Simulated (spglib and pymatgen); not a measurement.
## SmHCO4 in P2₁2₁2₁

```cif
data_C4H4O16Sm4
_chemical_formula_sum 'Sm4 H4 C4 O16'
_space_group_name_H-M_alt 'P212121'
_space_group_IT_number 19
_space_group_name_Hall 'P 2ac 2ab'
_cell_length_a 4.94943
_cell_length_b 7.24397
_cell_length_c 8.60690
_cell_angle_alpha 90.000
_cell_angle_beta 90.000
_cell_angle_gamma 90.000
loop_
_space_group_symop_operation_xyz
  'x, y, z'
  '-x+1/2, -y, z+1/2'
  'x+1/2, -y+1/2, -z'
  '-x, y+1/2, -z+1/2'
loop_
_atom_site_label
_atom_site_type_symbol
_atom_site_symmetry_multiplicity
_atom_site_Wyckoff_symbol
_atom_site_fract_x
_atom_site_fract_y
_atom_site_fract_z
_atom_site_occupancy
Sm1 Sm 4 a 0.00194 0.10944 0.66328 1
H1 H 4 a 0.38942 0.25300 0.02970 1
C1 C 4 a 0.00074 0.55192 0.17567 1
O1 O 4 a 0.00055 0.95447 0.19932 1
O2 O 4 a 0.50526 0.20860 0.11402 1
O3 O 4 a 0.22865 0.59728 0.11082 1
O4 O 4 a 0.22391 0.09651 0.39243 1
```

Q: Decompose the zone-centre vibrations into irreducible representations and say which are IR or Raman active.

A: Point group 222, 28 atoms in the primitive cell, 84 modes. Γ = 21A + 21B1 + 21B2 + 21B3. Acoustic: B1 + B2 + B3. IR active: 20B1 + 20B2 + 20B3. Raman active: 21A + 20B1 + 20B2 + 20B3. Silent: none. (Labels as in phonopy's character tables, standard setting.)

Structure: Materials Project mp-1219040, relaxed with DFT. (spglib and pymatgen; tolerance 0.01 Å.)
